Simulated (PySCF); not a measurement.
Gas-phase reaction: Si(NH₂)₄ = SiH₃ + H + 4 NH

Method: PySCF energies (xtb for GFN2) plus ideal-gas RRHO corrections (1 bar). † marks an energy on the PBE0/def2-TZVP geometry and frequencies; other levels use their own. CCSD(T) freezes the core. Open shells (unrestricted): SiH₃ (multiplicity 2), H (multiplicity 2), NH (multiplicity 3); the rest are closed-shell singlets. GFN2 has no spin-polarisation term. Si(NH₂)₄: computed as isolated molecules; such fragments, hydroxides, amides, oligomers or adducts are transient or little studied in the gas. CCSD(T) isn't extrapolated to the basis-set limit. The harmonic model lacks anharmonicity and excited electronic states, which grow with temperature; levels with a mode under 35 cm⁻¹ are left out. Internal rotation in Si(NH₂)₄ is treated as a harmonic vibration of one conformer, which makes the entropy rough.

ΔH° and ΔS° at 298 K: BLYP/def2-TZVP† 2098 kJ, 720 J/K; CCSD(T)/def2-SVP† 1980 kJ, 720 J/K; GFN2-xTB 2916 kJ, 703 J/K.

**Question.** With the heat capacities included, give log10 K (1 bar) at 800, 1000, 1200, 1600, 1800 K from BLYP/def2-TZVP†, CCSD(T)/def2-SVP†, GFN2-xTB.

**Answer.** 
```csv
T (K),BLYP/def2-TZVP†,CCSD(T)/def2-SVP†,GFN2-xTB
800,-99.1,-91.3,-153.3
1000,-71.6,-65.5,-115.2
1200,-53.4,-48.3,-89.9
1600,-30.7,-26.8,-58.3
1800,-23.1,-19.7,-47.8
```
